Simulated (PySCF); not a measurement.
Gas-phase reaction: 2 BF3.H2O + F2O = B2O3 + 4 HF + 2 F2

Method: PySCF energies plus ideal-gas RRHO corrections (1 bar). † marks an energy on the PBE0/def2-TZVP geometry and frequencies; other levels use their own. MP2 freezes the core. 6-31G* has spherical d functions here. All species are closed-shell singlets. B3LYP is the form with VWN-RPA correlation. Adducts (BF3.H2O) have no counterpoise correction, and HF, PBE, BLYP, B3LYP and PBE0 lack dispersion. BF3.H2O: computed as isolated molecules; such fragments, hydroxides, amides, oligomers or adducts are transient or little studied in the gas. MP2 isn't extrapolated to the basis-set limit.

PBE/def2-TZVP† gives ΔH°(298 K) = 870 kJ.

Task: What do ωB97M-V/def2-TZVP†, MP2/def2-SVP†, B3LYP/6-31G* give?

Result: ωB97M-V/def2-TZVP†: 919 kJ; MP2/def2-SVP†: 918 kJ; B3LYP/6-31G*: 1015 kJ. For scale, ΔH°(298 K) is 870 kJ at this level, 919 kJ at ωB97M-V/def2-TZVP†, and runs from 648 to 1043 kJ over the 19 levels computed.
